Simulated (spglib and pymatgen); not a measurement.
The cell below is in an arbitrary setting: basis, origin, orientation and order of atoms are not standard.

```yaml
crystal:
  lattice:
    - [-5.56920, -5.52409, -1.57366]
    - [-6.12935, 2.49404, 12.93695]
    - [-6.78320, -0.16253, 4.23908]
  atoms:
    - { symbol: Al, position: [0.67340, 0.54847, 0.16834] }
    - { symbol: Al, position: [0.50989, 0.05162, 0.49537] }
    - { symbol: Al, position: [0.34637, 0.55477, 0.82241] }
    - { symbol: H, position: [0.36195, 0.32223, 0.49871] }
    - { symbol: H, position: [0.93975, 0.27228, 0.93916] }
    - { symbol: H, position: [0.69223, 0.77526, 0.81203] }
    - { symbol: H, position: [0.38354, 0.83096, 0.05158] }
    - { symbol: H, position: [0.02231, 0.32798, 0.48395] }
    - { symbol: H, position: [0.69472, 0.78101, 0.45514] }
    - { symbol: H, position: [0.99747, 0.77526, 0.82545] }
    - { symbol: H, position: [0.32755, 0.32798, 0.16529] }
    - { symbol: H, position: [0.65449, 0.32223, 0.53560] }
    - { symbol: H, position: [0.40412, 0.83096, 0.72749] }
    - { symbol: H, position: [0.32506, 0.32223, 0.82814] }
    - { symbol: H, position: [0.63624, 0.27228, 0.26325] }
    - { symbol: H, position: [0.65783, 0.78101, 0.16260] }
    - { symbol: H, position: [0.08003, 0.83096, 0.03100] }
    - { symbol: H, position: [0.00889, 0.32798, 0.17871] }
    - { symbol: H, position: [0.36529, 0.78101, 0.49203] }
    - { symbol: H, position: [0.61566, 0.27228, 0.95974] }
    - { symbol: H, position: [0.01089, 0.77526, 0.50679] }
    - { symbol: Li, position: [0.71408, 0.55162, 0.79118] }
    - { symbol: Li, position: [0.30570, 0.55162, 0.49537] }
    - { symbol: Li, position: [0.00989, 0.55162, 0.19956] }
    - { symbol: Mg, position: [0.50989, 0.05162, 0.85865] }
    - { symbol: Mg, position: [0.14661, 0.05162, 0.49537] }
    - { symbol: Mg, position: [0.87317, 0.05162, 0.13209] }
```

Problem. Find the space group, the conventional cell and the occupied Wyckoff positions.

Solution. Trigonal, point group 32, Pearson symbol hP27; the primitive cell holds 27 atoms. Sites, in one of the equivalent choices of origin:

Space group P321 (No. 150); a = 8.0005 Å, b = 8.0005 Å, c = 4.3738 Å, α = 90.00°, β = 90.00°, γ = 120.00°

```tsv
atom	site	symmetry	x	y	z
Li	3f	.2.	0.2958	0.2958	0.5000
Mg	3e	.2.	0.0000	0.3633	0.0000
Al	1a	32.	0.0000	0.0000	0.0000
Al	2d	3..	0.3333	0.6667	0.4969
H	6g	1	0.0943	0.2092	0.2207
H	6g	1	0.1260	0.5815	0.2706
H	6g	1	0.4587	0.2226	0.2764
```

The structure is the DFT-relaxed one (GGA, GGA+U or r2SCAN) of Materials Project entry mp-1193498. (spglib and pymatgen; tolerance 0.01 Å.)
